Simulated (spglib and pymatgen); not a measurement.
**Nd$_{3}$(Si$_{3}$Pd$_{10}$)$_{2}$: one structure**

```cif
data_Nd12Pd80Si24
_chemical_formula_sum 'Nd12 Si24 Pd80'
_space_group_name_H-M_alt 'Fm-3m'
_space_group_IT_number 225
_space_group_name_Hall '-F 4 2 3'
_cell_length_a 12.31740
_cell_length_b 12.31740
_cell_length_c 12.31740
_cell_angle_alpha 90.000
_cell_angle_beta 90.000
_cell_angle_gamma 90.000
loop_
_atom_site_label
_atom_site_type_symbol
_atom_site_symmetry_multiplicity
_atom_site_Wyckoff_symbol
_atom_site_fract_x
_atom_site_fract_y
_atom_site_fract_z
_atom_site_occupancy
Nd1 Nd 8 c 0.25000 0.25000 0.25000 1
Nd2 Nd 4 a 0.00000 0.00000 0.00000 1
Si1 Si 24 e 0.00000 0.00000 0.26700 1
Pd1 Pd 48 h 0.00000 0.17357 0.17357 1
Pd2 Pd 32 f 0.38540 0.38540 0.38540 1
```

Task: Which lines does a powder of this crystal give with Cu Kα radiation (λ = 1.54184 Å)?

Result: Simulated powder pattern, Cu Kα, λ = 1.54184 Å (kinematic, ideal powder, no thermal factors, no anomalous dispersion; the 30 strongest lines at most, above 1 %, up to 2θ = 90°):

```tsv
2θ (°)	d (Å)	I/Imax (%)	hkl
23.96	3.714	2.6	(311)
32.51	2.754	24	(420)
35.71	2.514	31	(422)
37.96	2.370	100	(333)+(511)
41.47	2.177	30	(440)
43.47	2.082	24	(531)
44.11	2.053	9.1	(600)+(442)
46.64	1.948	2.4	(620)
48.46	1.878	1.6	(533)
49.06	1.857	11	(622)
53.66	1.708	2.7	(640)
60.09	1.540	4.4	(800)
61.63	1.505	1.8	(733)
62.14	1.494	7.2	(644)+(820)
64.16	1.452	28	(660)+(822)
65.64	1.422	13	(751)+(555)
66.14	1.413	1.3	(662)
68.08	1.377	2.5	(840)
69.53	1.352	5.5	(911)+(753)
71.91	1.313	1.3	(664)
73.32	1.291	3.6	(931)
75.65	1.257	17	(844)
77.03	1.238	8.9	(933)+(771)
77.49	1.232	3.7	(860)+(10 0 0)
80.69	1.191	1.3	(951)+(773)
81.15	1.185	1.6	(666)+(10 2 2)
84.32	1.149	2.7	(953)
84.77	1.144	3.3	(10 4 0)+(864)
86.57	1.124	2.3	(10 4 2)
87.92	1.111	3.0	(11 1 1)+(775)
```

Coordinates from mp-1209902 of the Materials Project (computed, not measured). Worked out with spglib and pymatgen to 0.01 Å.
